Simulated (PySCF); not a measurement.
Gas-phase reaction: TeF₆ + 2 H + 2 H₂O = TeO₂ + 6 HF

Energies from PySCF, thermal terms from the rigid-rotor harmonic-oscillator model, ideal gas at 1 bar. † marks an energy on the PBE0/def2-TZVP geometry and frequencies; other levels use their own. Open shells (unrestricted): H (multiplicity 2); the rest are closed-shell singlets. Te: scalar-relativistic def2 core potential, no spin-orbit coupling.

PBE/def2-SVP gives ΔH°(298 K) = -194 kJ.

Question: What do M06-2X/def2-TZVP†, PBE0/def2-TZVP, PBE0/def2-SVP† give?

Answer: M06-2X/def2-TZVP†: -149 kJ; PBE0/def2-TZVP: -208 kJ; PBE0/def2-SVP†: -222 kJ. For scale, ΔH°(298 K) is -194 kJ at this level, -192 kJ at ωB97M-V/def2-TZVP†, and runs from -319 to 7 kJ over the 17 levels computed († marks an energy on the PBE0/def2-TZVP geometry).
